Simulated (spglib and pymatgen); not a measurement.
# ScNiB4 structure problem

Given:

```
ScNiB4
1.0
    5.78015     0.00000     0.00000
    0.00000    11.20653     0.00000
    0.00000     0.00000     3.24321
Sc Ni B
4 4 16
Direct
  0.62701   0.34960   0.00000
  0.37299   0.65040   0.00000
  0.12701   0.15040   0.00000
  0.87299   0.84960   0.00000
  0.63448   0.08844   0.00000
  0.36552   0.91156   0.00000
  0.13448   0.41156   0.00000
  0.86552   0.58844   0.00000
  0.78883   0.18646   0.50000
  0.21117   0.81354   0.50000
  0.28883   0.31354   0.50000
  0.71117   0.68646   0.50000
  0.86572   0.03244   0.50000
  0.13428   0.96756   0.50000
  0.36572   0.46756   0.50000
  0.63428   0.53244   0.50000
  0.88416   0.45116   0.50000
  0.11584   0.54884   0.50000
  0.38416   0.04884   0.50000
  0.61584   0.95116   0.50000
  0.97923   0.30633   0.50000
  0.02077   0.69367   0.50000
  0.47923   0.19367   0.50000
  0.52077   0.80633   0.50000
```

**Question.** Find the space group, the conventional cell and the occupied Wyckoff positions.

**Answer.** Orthorhombic, point group mmm, Pearson symbol oP24; the primitive cell holds 24 atoms. Sites, in one of the equivalent choices of origin:

Space group Pbam (No. 55); a = 5.780 Å, b = 11.207 Å, c = 3.243 Å, α = 90.00°, β = 90.00°, γ = 90.00°

```json
[
 {"atom": "Sc", "site": "4g", "symmetry": "..m", "x": "0.1270", "y": "0.1504", "z": "0.0000"},
 {"atom": "Ni", "site": "4g", "symmetry": "..m", "x": "0.1345", "y": "0.4116", "z": "0.0000"},
 {"atom": "B", "site": "4h", "symmetry": "..m", "x": "0.2888", "y": "0.3135", "z": "0.5000"},
 {"atom": "B", "site": "4h", "symmetry": "..m", "x": "0.3657", "y": "0.4676", "z": "0.5000"},
 {"atom": "B", "site": "4h", "symmetry": "..m", "x": "0.3842", "y": "0.0488", "z": "0.5000"},
 {"atom": "B", "site": "4h", "symmetry": "..m", "x": "0.4792", "y": "0.1937", "z": "0.5000"}
]
```

Structure: Materials Project mp-21081, relaxed with DFT. Analysis: spglib and pymatgen, 0.01 Å.
